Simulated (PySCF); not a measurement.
C2Br2ClF, SMILES ClC(F)=C(Br)Br. Atoms are numbered in the order given.

```xyz
6

F     -2.3985    -0.2676     0.0000
C     -1.1579    -0.7455     0.0000
Cl    -1.0800    -2.4615     0.0000
C     -0.0787     0.0780     0.0000
Br    -0.3324     1.9462     0.0000
Br     1.6857    -0.5674     0.0000
```

Geometry optimised at PBE-D3(BJ)/def2-SVP. This is a generated structure with no PubChem entry under its InChIKey; it may be hypothetical.

Level of theory: CAM-B3LYP/def2-TZVP (PySCF).

ESP charges are fitted to the potential on shells at 1.4 to 2.0 van der Waals radii. Atomic charges (e):

```json
[
 {"atom": "F1", "Mulliken": "-0.15", "ESP fit": "-0.14"},
 {"atom": "C2", "Mulliken": "0.23", "ESP fit": "0.31"},
 {"atom": "Cl3", "Mulliken": "0.00", "ESP fit": "-0.03"},
 {"atom": "C4", "Mulliken": "-0.14", "ESP fit": "-0.24"},
 {"atom": "Br5", "Mulliken": "0.02", "ESP fit": "0.06"},
 {"atom": "Br6", "Mulliken": "0.03", "ESP fit": "0.04"}
]
```

### Question
Give the Mayer and Wiberg (Löwdin basis) orders of the bonds. (The exact figures need the calculation; the answer reports its results.)

### Answer

| bond | Mayer | Wiberg |
|---|---|---|
| F1–C2 | 1.12 | 1.79 |
| C2–Cl3 | 1.25 | 1.76 |
| C2–C4 | 1.70 | 1.98 |
| C4–Br5 | 1.16 | 1.63 |
| C4–Br6 | 1.15 | 1.64 |
